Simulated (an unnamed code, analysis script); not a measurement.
**Free-standing triangular Os monolayer, spacing 3.288 Å: anisotropy, cost against accuracy**

Which way do the moments of a free-standing triangular Os monolayer, spacing 3.288 Å point, and how firm is the answer?

Program: the unnamed code. Level of theory: PBE, PAW set soft_1. Results are calculated unless marked as measured.

### 1. Set-up

The cell holds 1 atom: 1 Os. Cell: a = 3.288 Å, b = 3.288 Å, c = 14.000 Å, α = 90.0°, β = 90.0°, γ = 120.0°. An idealised lattice of chosen spacing, in vacuum. Vacuum lies along c.

### 2. Two spin channels first

The work starts on two spin channels, which tell the size of the moments.

Input file input.yaml:

```yaml
crystal:
  lattice:
    - [3.288, 0.0, 0.0]
    - [-1.644, 2.847492, 0.0]
    - [0.0, 0.0, 14.0]
  atoms:
    - { symbol: Os, position: [0.0, 0.0, 0.5], spin: 1.0 }
magnetization:
  spin_polarized: true
kpoints:
  mp_grid: { grid: [8, 8, 1] }
hamiltonian:
  xc: pbe
  pseudopotentials: { kind: paw, paw: { folder: soft_1 } }
scf:
  occupations: { method: fermi_dirac, width: 0.05 }
  max_iter: 120
  convergence: { dr2_threshold: 1.0e-08 }
  lower_state_search: "off"
```

Launch:

```console
$ dft run input.yaml --threads 4 --pin off --max-ram 8192MiB --backend cpu --events-out ev --progress --plain --runs-dir out
```

Numbers of over 12 decimals in the logs are rounded to 6 here.

Output:

```text
Engine: dft, aarch64-unknown-linux-gnu
Pseudopotentials: kind: paw
Pseudopotential: Os, paw, valence charge 16, recommended cutoff 420 eV (normal), soft_1/Os.paw
Functional definition: PBE
  parameter kappa = 0.804
  parameter beta = 0.066725
  exchange = pbe_x(kappa = kappa, mu = beta*pi^2/3)
  correlation = pbe_c(beta = beta)
Crystal: 1 atoms, lattice volume = 131.076 Å³
Basis set: ecut = 420 eV, 2627 PW (Γ)
Bands: 13, of which v1, the nominal top of the filled ones, is band 8 counted from 1 (7 counted from 0)
Symmetry: 24 space group operations
Space group: P6/mmm (ITA 191), of the structure as read, at distance tolerance 5.1e-5 Å
Magnetic group: BNS 191.233 (UNI 1463), of the structure as read, at distance tolerance 5.1e-5 Å
k-points: 10 of 64
Non-local potential: Os, projectors of the file, l = 0: 3, l = 1: 2, l = 2: 2, l = 3: 1
PAW form: soft (Blöchl's): semilocal exchange-correlation on the pseudo side does not see the compensation charge
PAW one-centre angular grid: Os, 590 points (default); XC on 64 Gauss nodes
Initial density: superposition of atomic densities (neutral atoms: chi_scale 0, normalization atom)
Starting moments: Σ|m| = 1 μB on 1 of 1 site
Initial wavefunctions: pseudopotential atomic-orbital guess
Functional: x = pbe(κ = 0.804, μ = 0.219515), c = pbe(β = 0.066725)
iter 1 solved again at ethr=5.46e-4 eV; its pass at ethr=3.10e-3 eV (dr2=8.74e-2 eV) is discarded
SCF iter   1: F=—  HF=-11380.023917 eV  |F-HF|=—  |Δ(HF+E_count)|=         —  Δρ=1.34e-2 (↑1.34e-2 ↓1.33e-2)  dr2=8.87e-2  dr2_m=1.98e-1  M=1.718 μB ∫|m|=1.718 μB  β_m=1.00  ethr=5.46e-4  ⟨swp⟩=1.1  Hψ=1869  notcnv=0
preconditioner: auto → LDOS  [metal: Δε(μ)=0.078 eV  Ē_g=5.403 eV  σ=0.050 eV  W_gap=0.37  n_scr=8 (ndim 8)  ℏωp=9.2 eV  f_vac=0.676  D(μ)=4.15/eV (n_scr^D=40)]
spin=Collinear: LDOS preconditioning applied to the charge; magnetization (m = ρ↑ − ρ↓) channel mixes plain (no charge-response kernel on spin).
SCF iter   2: F=—  HF=-11380.388055 eV  |F-HF|=—  |Δ(HF+E_count)|=   3.64e-1  Δρ=1.34e-2 (↑1.33e-2 ↓1.34e-2)  dr2=1.72e-1  dr2_m=1.77e-1  M=2.484 μB ∫|m|=2.484 μB  β_m=1.00  ethr=5.46e-4  ⟨swp⟩=2.4  Hψ=494  notcnv=0
SCF iter   3: F=—  HF=-11380.549764 eV  |F-HF|=—  |Δ(HF+E_count)|=   1.62e-1  Δρ=7.54e-3 (↑7.54e-3 ↓6.68e-3)  dr2=2.47e-1  dr2_m=1.25e-2  M=2.649 μB ∫|m|=2.649 μB  β_m=1.00  ethr=5.46e-4  ⟨swp⟩=2.5  Hψ=551  notcnv=0
SCF iter   4: F=—  HF=-11380.555242 eV  |F-HF|=—  |Δ(HF+E_count)|=   5.48e-3  Δρ=6.00e-3 (↑6.00e-3 ↓4.83e-3)  dr2=1.83e-1  dr2_m=4.98e-3  M=2.755 μB ∫|m|=2.755 μB  β_m=1.00  ethr=5.46e-4  ⟨swp⟩=2.3  Hψ=411  notcnv=0  defer=1
SCF iter   5: F=—  HF=-11380.529493 eV  |F-HF|=—  |Δ(HF+E_count)|=   2.57e-2  Δρ=6.61e-3 (↑6.61e-3 ↓5.74e-3)  dr2=1.26e-1  dr2_m=8.63e-4  M=2.771 μB ∫|m|=2.771 μB  β_m=1.00  ethr=5.46e-4  ⟨swp⟩=2.3  Hψ=370  notcnv=0  defer=1
SCF iter   6: F=—  HF=-11380.501786 eV  |F-HF|=—  |Δ(HF+E_count)|=   2.77e-2  Δρ=5.23e-3 (↑5.23e-3 ↓3.65e-3)  dr2=3.69e-2  dr2_m=1.01e-2  M=2.540 μB ∫|m|=2.540 μB  β_m=0.30  ethr=5.46e-4  ⟨swp⟩=2.9  Hψ=579  notcnv=0  defer=1
SCF iter   7: F=—  HF=-11380.509393 eV  |F-HF|=—  |Δ(HF+E_count)|=   7.61e-3  Δρ=3.68e-3 (↑3.68e-3 ↓2.56e-3)  dr2=2.06e-2  dr2_m=5.61e-3  M=2.529 μB ∫|m|=2.529 μB  β_m=0.30  ethr=2.31e-4  ⟨swp⟩=2.0  Hψ=411  notcnv=0  defer=1
SCF iter   8: F=—  HF=-11380.509264 eV  |F-HF|=—  |Δ(HF+E_count)|=   1.28e-4  Δρ=1.33e-3 (↑7.61e-4 ↓1.33e-3)  dr2=1.02e-3  dr2_m=1.16e-3  M=2.569 μB ∫|m|=2.569 μB  β_m=1.00  ethr=1.29e-4  ⟨swp⟩=2.2  Hψ=445  notcnv=0  defer=1
SCF iter   9: F=—  HF=-11380.511025 eV  |F-HF|=—  |Δ(HF+E_count)|=   1.76e-3  Δρ=6.65e-4 (↑3.46e-4 ↓6.65e-4)  dr2=5.56e-4  dr2_m=1.67e-4  M=2.548 μB ∫|m|=2.548 μB  β_m=0.30  ethr=6.37e-6  ⟨swp⟩=2.5  Hψ=414  notcnv=0  defer=1
SCF iter  10: F=—  HF=-11380.511018 eV  |F-HF|=—  |Δ(HF+E_count)|=   7.67e-6  Δρ=4.53e-4 (↑4.53e-4 ↓3.74e-4)  dr2=4.15e-5  dr2_m=1.94e-4  M=2.537 μB ∫|m|=2.537 μB  β_m=0.30  ethr=3.47e-6  ⟨swp⟩=2.2  Hψ=421  notcnv=0  defer=1
Mixer restart at iter 10: flushing history
spin-set hold released at iteration 10 (site moments contracting): the magnetisation degrees of freedom join the quasi-Newton model from the next iteration; the mixer history was flushed
SCF iter  11: F=—  HF=-11380.511116 eV  |F-HF|=—  |Δ(HF+E_count)|=   9.82e-5  Δρ=3.46e-4 (↑3.46e-4 ↓2.96e-4)  dr2=2.12e-5  dr2_m=1.19e-4  M=2.536 μB ∫|m|=2.536 μB  β_m=0.65  ethr=2.59e-7  ⟨swp⟩=1.4  Hψ=276  notcnv=0  defer=1
SCF iter  12: F=—  HF=-11380.511255 eV  |F-HF|=—  |Δ(HF+E_count)|=   1.39e-4  Δρ=5.25e-5 (↑4.14e-5 ↓5.25e-5)  dr2=7.72e-7  dr2_m=1.90e-6  M=2.531 μB ∫|m|=2.531 μB  β_m=0.82  ethr=1.32e-7  ⟨swp⟩=2.0  Hψ=488  notcnv=0  defer=1
SCF iter  13: F=—  HF=-11380.511254 eV  |F-HF|=—  |Δ(HF+E_count)|=   1.10e-6  Δρ=8.84e-6 (↑3.23e-6 ↓8.84e-6)  dr2=7.63e-8  dr2_m=3.11e-8  M=2.530 μB ∫|m|=2.530 μB  β_m=0.86  ethr=4.82e-9  ⟨swp⟩=2.5  Hψ=466  notcnv=0  defer=1
SCF iter  14: F=—  HF=-11380.511254 eV  |F-HF|=—  |Δ(HF+E_count)|=   6.81e-8  Δρ=3.52e-6 (↑3.52e-6 ↓1.48e-6)  dr2=1.57e-8  dr2_m=4.06e-9  M=2.530 μB ∫|m|=2.530 μB  β_m=0.77  ethr=4.77e-10  ⟨swp⟩=2.0  Hψ=408  notcnv=0  defer=1
SCF iter  15: F=-11380.511254 eV  HF=-11380.511254 eV  |F-HF|=7.02e-9  |Δ(HF+E_count)|=   1.71e-8  Δρ=5.55e-7 (↑5.55e-7 ↓3.95e-7)  dr2=7.49e-10  dr2_m=1.00e-10  M=2.530 μB ∫|m|=2.530 μB  ethr=6.25e-11  ⟨swp⟩=2.1  Hψ=506  notcnv=0
SCF 1 converged in 15 iterations: F = -11380.511254 eV  dr2 = 7.49e-10
  greatest PAW one-centre occupation: 1.000 electrons in one spin orbital (limit 2), on the Os atom at site 0 (counted from 0), in its partial waves of l = 0
SCF converged after 15 iterations
Magnetization: 2.5301 μB (9.2650 up, 6.7350 down)
Absolute magnetization: 2.5302 μB (∫|ρ↑−ρ↓|, with the PAW one-centre terms)
Spin contamination: 0.0082 ħ² per cell (⟨S²⟩ above its minimum at these occupations)
Per-site moments (μB) at R_I (Å): [(2.284666, 1.356300)]
Free energy (F): -11380.511254 eV
Harris-Foulkes:  -11380.511254 eV  (|F-HF|=7.02e-9)
Internal energy: -11380.497930 eV  (E = F + TS)
E sigma→0 (E₀):  -11380.504592 eV
Entropy (-TS):   -0.013324 eV (-13.324 meV/atom)
Fermi energy:    -1.531908 eV
--- Per-component energies (eV) ---
  E_band       = -479.060681
  E_kinetic    = 481.460488
  E_local      = -5950.115582  (includes V_loc(G=0)·N_el)
  E_nonlocal   = 199.892937
  E_hartree    = 2638.176747
  E_xc         = -226.375887
  E_vxc        = -235.945623  (∫ρ·V_xc dr)
  E_paw        = -9047.802945  (= ΣΔE_a)
  E_vpaw       = -250.705580  (= ΣTr[D̂ρ^β])
  E_aug_tail   = 0.000456  (compensation charges beyond the density's cutoff)
  E_ewald      = 524.265855
  E_smearing   = -0.013324  (= −TS)
  E_closure    = -0.000000  (closes the sum)
  Σ components = -11380.511254   (vs F -11380.511254, Δ=0.00e0)
```

It took 0.92 s on 4 threads of Arm Neoverse V1, shared host; peak memory 0.31 GiB; 3 s of CPU time.

Reading the cycles: dr2 is the Hartree energy of the density residual (eV), the measure of convergence; HF is the Harris–Foulkes estimate of the energy, which meets the free energy F at convergence.

Spin moment in the atom's sphere by atom:

| atom | spin moment in the atom's sphere (μB) |
| --- | --- |
| Os1 | 2.28 |

The run ends ferromagnetic, with a net moment of 2.53 μB a cell. With one Os atom carrying the moment, parallel order of its images is forced by the cell, not found.

### 3. The same state on a denser mesh

Levels at the Fermi energy are partly filled, so moments and energy differences can hang on the k-mesh, and the state is solved again on a denser one.

input.yaml, the sections that differ from step 2:

```yaml
crystal:
  lattice:
    - [3.288, 0.0, 0.0]
    - [-1.644, 2.847492, 0.0]
    - [0.0, 0.0, 14.0]
  atoms:
    - { symbol: Os, position: [0.0, 0.0, 0.5], spin: 2.28 }
kpoints:
  mp_grid: { grid: [19, 19, 1] }
basis:
  ecutwfc: 420.0
checkpoint:
  read: start
  write: ck
  compress: false
  write_wavefunctions: false
  write_every: 100000
# magnetization, hamiltonian, scf: as in step 2
```

Output:

```text
[...]
SCF converged after 7 iterations
Magnetization: 2.5512 μB (9.2756 up, 6.7244 down)
Absolute magnetization: 2.5561 μB (∫|ρ↑−ρ↓|, with the PAW one-centre terms)
[...]
Per-site moments (μB) at R_I (Å): [(2.335940, 1.356300)]
Free energy (F): -11380.516285 eV
[...]
Internal energy: -11380.503237 eV  (E = F + TS)
E sigma→0 (E₀):  -11380.509761 eV
Entropy (-TS):   -0.013048 eV (-13.048 meV/atom)
Fermi energy:    -1.533736 eV
[...]
```

Run time: 1.6 s. Hardware: 4 threads; peak memory 0.4 GiB.

Spin moment in the atom's sphere by atom:

| atom | spin moment in the atom's sphere (μB) |
| --- | --- |
| Os1 | 2.34 |

The run ends ferromagnetic, with a net moment of 2.55 μB a cell, against 2.53 μB on the first mesh.

The folder named start holds the saved collinear state.

### 4. Moments along the normal, mesh 13×13×1

Spin–orbit coupling ties the moments to the lattice. One self-consistent run is made for each direction, alike in all else, and the energies are subtracted.

input.yaml, the sections that differ from step 3:

```yaml
crystal:
  lattice:
    - [3.288, 0.0, 0.0]
    - [-1.644, 2.847492, 0.0]
    - [0.0, 0.0, 14.0]
  atoms:
    - { symbol: Os, position: [0.0, 0.0, 0.5], spin: 2.34, spin_axis: [0.0, 0.0, 1.0] }
kpoints:
  mp_grid: { grid: [13, 13, 1] }
hamiltonian:
  xc: pbe
  noncollinear_xc: locally_collinear
  pseudopotentials: { kind: paw_fr, paw: { folder: soft_1 } }
magnetization:
  noncollinear: true
  spin_orbit: true
output:
  hubbard: { sites: [{ species: Os, l: d }] }
# scf, basis: as in step 3
# checkpoint: removed
```

Launch:

```console
$ dft run input.yaml --threads 1 --pin off --max-ram 2048MiB --backend cpu --events-out ev --progress --plain --runs-dir out
```

Output:

```text
[...]
Crystal: 1 atoms, lattice volume = 131.076 Å³
Basis set: ecut = 420 eV, 2627 PW (Γ)
Bands: 24, of which v1, the nominal top of the filled ones, is band 16 counted from 1 (15 counted from 0)
Symmetry: 12 space group operations + 12 with time reversal
[...]
k-points: 21 of 169 (time reversal used)
Projection manifold: j_resolved (fully-relativistic pseudo-atomic orbitals)
[...]
Starting moments: Σ|m| = 2.34 μB on 1 of 1 site
[...]
SCF iter  14: F=-11409.978753 eV  HF=-11409.978753 eV  |F-HF|=6.11e-10  |Δ(HF+E_count)|=   8.93e-8  Δρ=1.10e-6  dr2=3.99e-10  dr2_m=8.68e-10  ethr=6.25e-11  |M|=2.37e0 ∫|m|=2.42e0 μB  |m|>n=3.5e-2 m-floor=0.0e0 τ_xc=2.3e-17  ⟨swp⟩=8.0  Hψ=1786  notcnv=0
SCF 1 converged in 14 iterations: F = -11409.978753 eV  dr2 = 3.99e-10
[...]
SCF converged after 14 iterations
Stability not checked: this state was not tested for a lower state beside it, because this non-collinear magnet's GGA is evaluated by the locally collinear projection, under which the energy is not smooth in the magnetisation (locally_collinear_gga; see scf.lower_state_search)
Magnetization: |M| = 2.3717 μB,  M = (-0.0000, -0.0000, +2.3717) μB
Absolute magnetization: 2.4156 μB (∫|m|, with the PAW one-centre terms)
  site 0: m = (-0.0000, +0.0000, +2.1545) μB, |m| = 2.1545 μB  (R = 1.36 Å)
Free energy (F): -11409.978753 eV
[...]
Internal energy: -11409.967977 eV  (E = F + TS)
E sigma→0 (E₀):  -11409.973365 eV
Entropy (-TS):   -0.010776 eV (-10.776 meV/atom)
Fermi energy:    -1.516697 eV
[...]
--- Band table (eV; the first three rows and the last of 21) ---
  k-point 0: bands = [... 12 lower, -2.7725, -2.5903, -2.5895, -1.7653, -1.5581, -1.3578, -0.7578, -0.3542, ... 4 higher]
  k-point 1: bands = [... 12 lower, -2.8430, -2.6047, -2.5696, -1.8614, -1.5358, -1.3505, -0.9441, -0.4055, ... 4 higher]
  k-point 2: bands = [... 12 lower, -3.0651, -2.6478, -2.4464, -2.0374, -1.3940, -1.3456, -1.2705, -0.5252, ... 4 higher]
  k-point 20: bands = [... 12 lower, -2.8979, -2.5015, -2.0798, -2.0460, -1.5570, -0.6705, 1.0691, 1.9898, ... 4 higher]
--- Occupation matrices: 1 shell (Löwdin-built; ε = 2.00e-2, provisional) ---
  Os0 d_5D: site group D6h (6/mmm)
  Os0 d_5D spinor Tr n = 6.6677  λ = 0.079 0.291 0.433 0.574 0.704 0.760 0.888 0.961 0.986 0.990  [z2 0.92 E1/2g(1.00) | xz 0.47 E3/2g(1.00) | x2-y2 0.50 E5/2g(1.00) | xz 0.48 E1/2g(1.00) | x2-y2 0.49 E3/2g(1.00) | x2-y2 0.50 E5/2g(1.00) | x2-y2 0.47 E3/2g(1.00) | z2 0.96 E1/2g(1.00) | 2× xz 0.47 E1/2g(0.50)]
  Tr n, λ and their labels are of the run-group-symmetrised matrices; stabiliser: 24 of 48 elements of G0×{1,Θ} (closed), max defect 3.5e-15 at τ = 4.2e-3
```

Run time: 27 s. Hardware: 1 thread; peak memory 0.51 GiB.

It ends ferromagnetic, with 2.15 μB on the largest site. The orbital moment of Os no. 1 has a size of 0.70 μB.

Orbital moment of the d or f shell by atom:

| atom | x (μB) | y (μB) | z (μB) | size |
| --- | --- | --- | --- | --- |
| Os1 | 0.000 | 0.000 | 0.696 | 0.696 |

### 5. Moments in plane, along a, mesh 13×13×1

input.yaml, as its differences from that of step 4:

```diff
@@ -6,3 +6,3 @@
   atoms:
-    - { symbol: Os, position: [0.0, 0.0, 0.5], spin: 2.34, spin_axis: [0.0, 0.0, 1.0] }
+    - { symbol: Os, position: [0.0, 0.0, 0.5], spin: 2.34, spin_axis: [1.0, 0.0, 0.0] }
 kpoints:
```

Output:

```text
[...]
Crystal: 1 atoms, lattice volume = 131.076 Å³
Basis set: ecut = 420 eV, 2627 PW (Γ)
Bands: 24, of which v1, the nominal top of the filled ones, is band 16 counted from 1 (15 counted from 0)
Symmetry: 4 space group operations + 4 with time reversal
[...]
k-points: 49 of 169
Projection manifold: j_resolved (fully-relativistic pseudo-atomic orbitals)
[...]
k-point 1: bands = [... 12 lower, -3.1606, -2.4954, -2.2964, -1.8985, -1.7787, -1.4327, -0.6869, -0.5346, ... 4 higher]
  k-point 2: bands = [... 12 lower, -3.0253, -2.6273, -2.5095, -1.9667, -1.5577, -1.4146, -1.0722, -0.5908, ... 4 higher]
  k-point 48: bands = [... 12 lower, -2.8387, -2.8305, -2.5738, -2.1131, -1.3466, -0.6889, -0.3046, 0.6122, ... 4 higher]
--- Occupation matrices: 1 shell (Löwdin-built; ε = 2.00e-2, provisional) ---
  Os0 d_5D: site group D6h (6/mmm)
[...]
[key lines of the parts left out:]
SCF converged after 15 iterations
Magnetization: |M| = 2.3312 μB,  M = (+2.3312, -0.0000, +0.0000) μB
Free energy (F): -11409.932064 eV
Fermi energy:    -1.561304 eV
```

Run time: 55 s. Hardware: 1 thread; peak memory 0.63 GiB.

It ends ferromagnetic, with 2.11 μB on the largest site, 46.7 meV from the first direction. The orbital moment of Os no. 1 has a size of 0.63 μB.

For the largest orbital moment of the d or f shell, step 4 gave 0.696 μB; this run, with direction in plane, along a, gives 0.626 μB (-10 %).

### 6. Moments in plane, across a, mesh 13×13×1

input.yaml, as its differences from that of step 5:

```diff
@@ -6,3 +6,3 @@
   atoms:
-    - { symbol: Os, position: [0.0, 0.0, 0.5], spin: 2.34, spin_axis: [1.0, 0.0, 0.0] }
+    - { symbol: Os, position: [0.0, 0.0, 0.5], spin: 2.34, spin_axis: [0.0, 1.0, 0.0] }
 kpoints:
```

Output:

```text
[...]
Crystal: 1 atoms, lattice volume = 131.076 Å³
Basis set: ecut = 420 eV, 2627 PW (Γ)
Bands: 24, of which v1, the nominal top of the filled ones, is band 16 counted from 1 (15 counted from 0)
Symmetry: 4 space group operations + 4 with time reversal
[...]
k-points: 49 of 169
Projection manifold: j_resolved (fully-relativistic pseudo-atomic orbitals)
[...]
--- Occupation matrices: 1 shell (Löwdin-built; ε = 2.00e-2, provisional) ---
  Os0 d_5D: site group D6h (6/mmm)
  Os0 d_5D spinor Tr n = 6.6686  λ = 0.084 0.398 0.420 0.569 0.580 0.835 0.847 0.958 0.986 0.991  [z2 0.87 E1/2g(0.99) | yz 0.87 E3/2g(0.63) | xz 0.74 E3/2g(0.71) | 2× xy 0.48 E5/2g(0.84) | 2× xy 0.45 E3/2g(0.78) | z2 0.96 E1/2g(0.96) | 2× xz 0.48 E1/2g(0.61)]
[...]
[key lines of the parts left out:]
SCF converged after 15 iterations
Magnetization: |M| = 2.3301 μB,  M = (+0.0000, +2.3301, +0.0000) μB
Free energy (F): -11409.932011 eV
Fermi energy:    -1.559028 eV
```

Run time: 60 s. Hardware: 1 thread; peak memory 0.64 GiB.

It ends ferromagnetic, with 2.11 μB on the largest site, 46.7 meV from the first direction. The orbital moment of Os no. 1 has a size of 0.62 μB.

For the largest orbital moment of the d or f shell, step 4 gave 0.696 μB; this run, with direction in plane, across a, gives 0.618 μB (-11 %).

### 7. Moments along the normal, mesh 19×19×1

The anisotropy is a small difference of large sums over k, so the mesh is changed to 19×19×1.

input.yaml, as its differences from that of step 6:

```diff
@@ -6,5 +6,5 @@
   atoms:
-    - { symbol: Os, position: [0.0, 0.0, 0.5], spin: 2.34, spin_axis: [0.0, 1.0, 0.0] }
+    - { symbol: Os, position: [0.0, 0.0, 0.5], spin: 2.34, spin_axis: [0.0, 0.0, 1.0] }
 kpoints:
-  mp_grid: { grid: [13, 13, 1] }
+  mp_grid: { grid: [19, 19, 1] }
 hamiltonian:
```

Output:

```text
[...]
Crystal: 1 atoms, lattice volume = 131.076 Å³
Basis set: ecut = 420 eV, 2627 PW (Γ)
Bands: 24, of which v1, the nominal top of the filled ones, is band 16 counted from 1 (15 counted from 0)
Symmetry: 12 space group operations + 12 with time reversal
[...]
k-points: 40 of 361 (time reversal used)
Projection manifold: j_resolved (fully-relativistic pseudo-atomic orbitals)
[...]
k-point 1: bands = [... 12 lower, -2.8024, -2.6049, -2.5667, -1.8168, -1.5672, -1.3609, -0.8544, -0.3547, ... 4 higher]
  k-point 2: bands = [... 12 lower, -2.9057, -2.6245, -2.5262, -1.9298, -1.5192, -1.3362, -1.0898, -0.4630, ... 4 higher]
  k-point 39: bands = [... 12 lower, -2.8899, -2.4816, -2.1002, -2.0325, -1.5920, -0.6740, 1.1111, 1.9993, ... 4 higher]
--- Occupation matrices: 1 shell (Löwdin-built; ε = 2.00e-2, provisional) ---
  Os0 d_5D: site group D6h (6/mmm)
[...]
[key lines of the parts left out:]
SCF converged after 19 iterations
Magnetization: |M| = 2.3288 μB,  M = (-0.0000, -0.0000, +2.3288) μB
Free energy (F): -11409.973535 eV
Fermi energy:    -1.514091 eV
```

Wall time 69 s (1 thread); peak memory 0.6 GiB.

It ends ferromagnetic, with 2.12 μB on the largest site. The orbital moment of Os no. 1 has a size of 0.69 μB.

(Part 1 of 2 ends here.)

[Logs and program files are shortened in this print: banners, set-up blocks, solver, clock and traceback lines can be left out without a mark of their own.]

[Logs are printed without paths, hosts, clocks, repeated set-up lines and the standing remarks that a program may print on its own settings, such as how far it seeks lower states.]

[Hosts, paths, dates, database ids (printed as entryN), source tags and the programs' standing remarks are cut or masked in the printed files.]
